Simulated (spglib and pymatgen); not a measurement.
Space group P6₃/mmc (No. 194); a = b = 4.036 Å, c = 17.932 Å, α = β = 90.00°, γ = 120.00°

```json
[
 {"atom": "La", "site": "4e", "symmetry": "3m.", "x": "0.0000", "y": "0.0000", "z": "0.1035"},
 {"atom": "Co", "site": "4f", "symmetry": "3m.", "x": "0.6667", "y": "0.3333", "z": "0.0002"},
 {"atom": "I", "site": "2c", "symmetry": "-6m2", "x": "0.3333", "y": "0.6667", "z": "0.2500"}
]
```

Q: List the strongest reflections for Fe Kα radiation (λ = 1.93735 Å).

A: Simulated powder pattern, Fe Kα, λ = 1.93735 Å (kinematic, ideal powder, no thermal factors, no anomalous dispersion; the 30 strongest lines at most, above 1 %, up to 2θ = 90°):

```
2θ (°)  d (Å)  I/Imax (%)          hkl
------  -----  ----------  -----------
12.40   8.966          12       (0002)
32.18   3.496          15   (1 0 -1 0)
32.80   3.431          17   (1 0 -1 1)
34.61   3.257         6.4   (1 0 -1 2)
37.45   3.017          12   (1 0 -1 3)
37.82   2.989         6.3       (0006)
41.15   2.757         100   (1 0 -1 4)
45.53   2.503         7.0   (1 0 -1 5)
50.48   2.272          17   (1 0 -1 6)
51.21   2.241          10       (0008)
55.91   2.066         4.0   (1 0 -1 7)
57.37   2.018          41   (1 1 -2 0)
58.94   1.969         1.4   (1 1 -2 2)
65.39   1.793         2.4   (0 0 0 10)
67.32   1.748         2.0   (2 0 -2 0)
67.68   1.740         2.3   (2 0 -2 1)
68.06   1.731         2.2   (1 0 -1 9)
70.54   1.678         2.0   (2 0 -2 3)
70.78   1.673         6.7   (1 1 -2 6)
73.01   1.628          19   (2 0 -2 4)
74.76   1.595          10  (1 0 -1 10)
76.13   1.571         1.6   (2 0 -2 5)
79.89   1.509         4.6   (2 0 -2 6)
80.46   1.500          17   (1 1 -2 8)
80.82   1.494         1.4   (0 0 0 12)
81.94   1.477         1.4  (1 0 -1 11)
84.28   1.444         1.3   (2 0 -2 7)
89.66   1.374         1.1  (1 0 -1 12)
```

Structure: Materials Project mp-1205615, relaxed with DFT. Analysis: spglib and pymatgen, 0.01 Å.
